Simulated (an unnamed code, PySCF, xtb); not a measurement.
Bonds broken one at a time in the series Si Br-SH. Gas-phase values, no solvent. One relaxed conformer stands for each flexible species; it need not be the lowest. Strings in code marks are SMILES.

Quantity: homolytic bond dissociation enthalpy at 298 K (no spin–orbit term), in kcal/mol. Thermal and zero-point terms are GFN2-xTB rigid-rotor harmonic values (xtb).

Level 1: frozen-core CCSD(T)/cc-pVTZ // PBE-D3(BJ)/def2-TZVP (unnamed code)
Level 2: BP86/6-31G* // PBE-D3(BJ)/def2-TZVP (PySCF)
Level 3: PBE/6-31G* // PBE-D3(BJ)/def2-TZVP (PySCF)
Level 4: HF/cc-pVTZ // PBE-D3(BJ)/def2-TZVP (unnamed code)

```json
[
 {"species": "S–Si bond of `S[Si](S)(S)Br`, giving `S[Si](S)Br` (H–S–Si–Br torsion -179°, Br–Si–S–H torsion 178°) and `[SH]`", "level 1": "82.5", "level 2": "77.2", "level 3": "79.5", "level 4": "(withheld)"},
 {"species": "S–Si bond of `S[Si](S)(Br)Br` (H–S–Si–Br torsion 176°, Br–Si–S–H torsion -65°), giving `S[Si](Br)Br` (H–S–Si–Br torsion 52°) and `[SH]`", "level 1": "83.0", "level 2": "77.1", "level 3": "79.4", "level 4": "(withheld)"},
 {"species": "Si–Br bond of `S[Si](S)(Br)Br` (H–S–Si–Br torsion 176°, Br–Si–S–H torsion -65°), giving `S[Si](S)Br` (H–S–Si–Br torsion -179°, Br–Si–S–H torsion 178°) and `[Br]`", "level 1": "90.8", "level 2": "86.1", "level 3": "88.0", "level 4": "(withheld)"},
 {"species": "Si–Br bond of `S[Si](S)(S)Br`, giving `S[Si](S)S` and `[Br]`", "level 1": "89.6", "level 2": "84.6", "level 3": "86.4", "level 4": "65.4"},
 {"species": "Br–Si bond of `Br[Si](Br)(Br)Br`, giving `Br[Si](Br)Br` and `[Br]`", "level 1": "88.4", "level 2": "82.4", "level 3": "(withheld)", "level 4": "62.5"},
 {"species": "S–Si bond of `S[Si](Br)(Br)Br` (H–S–Si–Br torsion 60°), giving `Br[Si](Br)Br` and `[SH]`", "level 1": "82.6", "level 2": "76.2", "level 3": "(withheld)", "level 4": "(withheld)"},
 {"species": "Si–Br bond of `S[Si](Br)(Br)Br` (H–S–Si–Br torsion 60°), giving `S[Si](Br)Br` (H–S–Si–Br torsion 52°) and `[Br]`", "level 1": "(withheld)", "level 2": "83.1", "level 3": "85.1", "level 4": "63.3"}
]
```

### Question
Complete the blanks.

### Answer

- S–Si bond of `S[Si](S)(S)Br`, giving `S[Si](S)Br` (H–S–Si–Br torsion -179°, Br–Si–S–H torsion 178°) and `[SH]`, level 4: 58.1
- S–Si bond of `S[Si](S)(Br)Br` (H–S–Si–Br torsion 176°, Br–Si–S–H torsion -65°), giving `S[Si](Br)Br` (H–S–Si–Br torsion 52°) and `[SH]`, level 4: 58.1
- Si–Br bond of `S[Si](S)(Br)Br` (H–S–Si–Br torsion 176°, Br–Si–S–H torsion -65°), giving `S[Si](S)Br` (H–S–Si–Br torsion -179°, Br–Si–S–H torsion 178°) and `[Br]`, level 4: 65.9
- Br–Si bond of `Br[Si](Br)(Br)Br`, giving `Br[Si](Br)Br` and `[Br]`, level 3: 84.4
- S–Si bond of `S[Si](Br)(Br)Br` (H–S–Si–Br torsion 60°), giving `Br[Si](Br)Br` and `[SH]`, level 3: 78.5
- S–Si bond of `S[Si](Br)(Br)Br` (H–S–Si–Br torsion 60°), giving `Br[Si](Br)Br` and `[SH]`, level 4: 57.3
- Si–Br bond of `S[Si](Br)(Br)Br` (H–S–Si–Br torsion 60°), giving `S[Si](Br)Br` (H–S–Si–Br torsion 52°) and `[Br]`, level 1: 88.7
